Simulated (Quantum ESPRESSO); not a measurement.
The steps of a band-structure calculation for BaMg14Zn (P1, 16 atoms in the cell) with Quantum ESPRESSO.

Level of theory: PBEsol, SSSP 1.1.2 efficiency (PBE) pseudopotentials (plane waves; Quantum ESPRESSO).

Step 1 (scf):

```fortran
&CONTROL
    calculation = 'scf',
    outdir = './work',
    pseudo_dir = './',
    verbosity = 'high',
    tprnfor = .true.,
    tstress = .true.,
/
&SYSTEM
    ibrav = 0,
    nat = 16,
    ntyp = 3,
    ecutwfc = 50,
    ecutrho = 400,
    occupations = 'smearing',
    smearing = 'gaussian',
    degauss = 0.0073499,
    input_dft = 'pbesol',
/
&ELECTRONS
    conv_thr = 1.0d-10,
    mixing_beta = 0.3,
/
ATOMIC_SPECIES
Ba   137.3270  Ba.pbe-spn-kjpaw_psl.1.0.0.UPF
Mg    24.3050  Mg.pbe-n-kjpaw_psl.0.3.0.UPF
Zn    65.3800  Zn_pbe_v1.uspp.F.UPF
CELL_PARAMETERS {angstrom}
   6.600090000     0.000000000     0.000000000
  -3.300045000     5.715846000     0.000000000
   0.000000000     0.000000000    10.515180000
ATOMIC_POSITIONS {angstrom}
Ba    0.024951640    0.012717757    5.227684828
Mg    4.877506110    2.828554983   -0.015099799
Mg    3.342651881    0.068115737    0.042008144
Mg    1.702803420    2.783514117    0.024090277
Mg   -1.525884707    2.936064331    5.272090433
Mg   -0.021404092    5.609897079    5.280428971
Mg    1.592044009    2.906719177    5.265886477
Mg   -1.600993731    4.752160080    2.421372559
Mg    1.658840220    4.763185947    8.115962925
Mg    0.026997668    1.978900191    2.365463347
Mg   -1.595472756    4.740631219    8.081357468
Mg    1.606996513    4.722866370    2.428954004
Mg   -0.062285049    1.935122527    8.092230164
Mg    3.264922621    1.888967070    2.692306687
Mg    3.234634808    1.906743351    7.815165686
Zn   -0.026090156   -0.012666315   -0.018832687
K_POINTS {automatic}
2 2 1  0 0 0
```

Step 2 (bands):

```fortran
&CONTROL
    calculation = 'bands',
    outdir = './work',
    pseudo_dir = './',
    verbosity = 'high',
/
&SYSTEM
    ibrav = 0,
    nat = 16,
    ntyp = 3,
    ecutwfc = 50,
    ecutrho = 400,
    occupations = 'smearing',
    smearing = 'gaussian',
    degauss = 0.0073499,
    nbnd = 43,
    input_dft = 'pbesol',
/
&ELECTRONS
    conv_thr = 1.0d-10,
    startingwfc = 'random',
    diago_thr_init = 1.0d-6,
    diagonalization = 'cg',
/
ATOMIC_SPECIES
Ba   137.3270  Ba.pbe-spn-kjpaw_psl.1.0.0.UPF
Mg    24.3050  Mg.pbe-n-kjpaw_psl.0.3.0.UPF
Zn    65.3800  Zn_pbe_v1.uspp.F.UPF
CELL_PARAMETERS {angstrom}
   6.600090000     0.000000000     0.000000000
  -3.300045000     5.715846000     0.000000000
   0.000000000     0.000000000    10.515180000
ATOMIC_POSITIONS {angstrom}
Ba    0.024951640    0.012717757    5.227684828
Mg    4.877506110    2.828554983   -0.015099799
Mg    3.342651881    0.068115737    0.042008144
Mg    1.702803420    2.783514117    0.024090277
Mg   -1.525884707    2.936064331    5.272090433
Mg   -0.021404092    5.609897079    5.280428971
Mg    1.592044009    2.906719177    5.265886477
Mg   -1.600993731    4.752160080    2.421372559
Mg    1.658840220    4.763185947    8.115962925
Mg    0.026997668    1.978900191    2.365463347
Mg   -1.595472756    4.740631219    8.081357468
Mg    1.606996513    4.722866370    2.428954004
Mg   -0.062285049    1.935122527    8.092230164
Mg    3.264922621    1.888967070    2.692306687
Mg    3.234634808    1.906743351    7.815165686
Zn   -0.026090156   -0.012666315   -0.018832687
K_POINTS {crystal_b}
12
  0.00000000   0.00000000   0.00000000   5  ! G
  0.50000000   0.00000000   0.00000000   3  ! M
  0.33333333   0.33333333   0.00000000   6  ! K
  0.00000000   0.00000000   0.00000000   3  ! G
  0.00000000   0.00000000   0.50000000   5  ! A
  0.50000000   0.00000000   0.50000000   3  ! L
  0.33333333   0.33333333   0.50000000   6  ! H
  0.00000000   0.00000000   0.50000000   1  ! A
  0.50000000   0.00000000   0.50000000   3  ! L
  0.50000000   0.00000000   0.00000000   1  ! M
  0.33333333   0.33333333   0.00000000   3  ! K
  0.33333333   0.33333333   0.50000000   1  ! H
```

Step 3 (bands.x):

```fortran
&BANDS
    outdir = './work',
    filband = 'bands.dat',
    lsym = .false.,
/
```

Output of bands (abridged):

```
     file Ba.pbe-spn-kjpaw_psl.1.0.0.UPF: wavefunction(s)  5S 6S renormalized
     file Mg.pbe-n-kjpaw_psl.0.3.0.UPF: wavefunction(s)  3S renormalized

     Atomic positions and unit cell read from directory:
     ./work/pwscf.save/
     G-vector sticks info
     --------------------
     sticks:   dense  smooth     PW     G-vecs:    dense   smooth      PW
     Sum        4267    2149    595               361705   127853   18713

   [... lines left out ...]
     unit-cell volume          =    2676.9711 (a.u.)^3
   [... lines left out ...]

     Smooth grid:   127853 G-vectors     FFT dimensions: (  60,  60,  90)

     The potential is recalculated from file :
     ./work/pwscf.save/charge-density

     Band Structure Calculation
     CG style diagonalization

     ethr =  1.00E-06,  avg # of iterations = 36.8

     End of band structure calculation

          k = 0.0000 0.0000 0.0000 ( 15963 PWs)   bands (ev):

  -121.9422 -76.1095 -76.1093 -76.0974 -23.4490  -8.9188  -8.9165  -8.7654
    -2.8901  -2.8895  -2.8836  -2.8812  -2.8798  -2.5557  -0.8733  -0.8577
     1.5431   1.8926   1.9025   2.0173   2.1667   2.1833   2.6914   2.8523
     3.1099   3.1244   3.1466   3.2235   3.2345   3.4032   3.4111   3.5347
     3.9230   4.5152   4.5331   5.2187   6.2754   6.2915   6.8180   6.8482
     7.0085   7.0362   7.0515

          k = 0.1000 0.0577 0.0000 ( 15941 PWs)   bands (ev):

  -121.9421 -76.1097 -76.1092 -76.0975 -23.4490  -8.9205  -8.9178  -8.7651
    -2.8904  -2.8889  -2.8836  -2.8809  -2.8796  -2.5096  -0.8286  -0.8107
     1.1016   1.4344   1.6803   2.3817   2.4021   2.4752   2.5124   2.7304
     2.8370   2.8723   2.9924   3.3118   3.3649   3.7430   3.7612   3.9717
     4.2626   4.3047   4.5403   5.4597   6.0433   6.1215   6.6299   6.6865
     7.0033   7.0988   7.3698

   [... 38 blocks of this kind left out ...]
```

Output of bands.x (abridged):

```
     Reading xml data from directory:

     ./work/pwscf.save/
     file Ba.pbe-spn-kjpaw_psl.1.0.0.UPF: wavefunction(s)  5S 6S renormalized
     file Mg.pbe-n-kjpaw_psl.0.3.0.UPF: wavefunction(s)  3S renormalized

     G-vector sticks info
     --------------------
     sticks:   dense  smooth     PW     G-vecs:    dense   smooth      PW
     Sum        4267    2149    595               361705   127853   18713

     Reading collected, re-writing distributed wavefunctions
     high-symmetry point:  0.0000 0.0000 0.0000   x coordinate   0.0000
     high-symmetry point:  0.5000 0.2887 0.0000   x coordinate   0.5774
     high-symmetry point:  0.3333 0.5774 0.0000   x coordinate   0.9107
     high-symmetry point:  0.0000 0.0000 0.0000   x coordinate   1.5774
     high-symmetry point:  0.0000 0.0000 0.3138   x coordinate   1.8912
     high-symmetry point:  0.5000 0.2887 0.3138   x coordinate   2.4685
     high-symmetry point:  0.3333 0.5774 0.3138   x coordinate   2.8019
     high-symmetry point:  0.0000 0.0000 0.3138   x coordinate   3.4685
     high-symmetry point:  0.5000 0.2887 0.3138   x coordinate   3.4685
     high-symmetry point:  0.5000 0.2887 0.0000   x coordinate   3.7824
     high-symmetry point:  0.3333 0.5774 0.0000   x coordinate   4.1157
     high-symmetry point:  0.3333 0.5774 0.3138   x coordinate   4.4295

     Plottable bands (eV) written to file bands.dat.gnu
     Bands written to file bands.dat

   JOB DONE.
```

The starting cell comes from a database of computed structures (which also holds hypothetical and non-ambient phases and stackings), without a prior relaxation at this level. Its atoms were displaced at random from the sites of space group no. 187.
